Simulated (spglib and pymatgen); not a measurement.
# Y₂MgCu₂ structure problem

Consider the following.

```xyz
10
Lattice="7.6325 0.0000 0.0000 0.0000 7.6325 0.0000 0.0000 0.0000 3.6975" Properties=species:S:1:pos:R:3 pbc="T T T"
Y      2.5139     6.3302     1.8488
Y      5.1186     1.3023     1.8488
Y      1.3023     2.5139     1.8488
Y      6.3302     5.1186     1.8488
Mg     3.8163     3.8163     0.0000
Mg     0.0000     0.0000     0.0000
Cu     6.7025     2.8862     0.0000
Cu     0.9300     4.7463     0.0000
Cu     4.7463     6.7025     0.0000
Cu     2.8862     0.9300     0.0000
```

Task: Find the space group, the conventional cell and the occupied Wyckoff positions.

Result: Tetragonal, point group 4/mmm, Pearson symbol tP10; the primitive cell holds 10 atoms. Sites, in one of the equivalent choices of origin:

Space group P4/mbm (No. 127); a = b = 7.633 Å, c = 3.698 Å, α = β = γ = 90.00°

```
atom  site  symmetry       x       y       z
----  ----  --------  ------  ------  ------
Y       4h      m.2m  0.1706  0.3294  0.5000
Mg      2a     4/m..  0.0000  0.0000  0.0000
Cu      4g      m.2m  0.3781  0.1219  0.0000
```

Coordinates from mp-4901 of the Materials Project (computed, not measured). (spglib and pymatgen; tolerance 0.01 Å.)
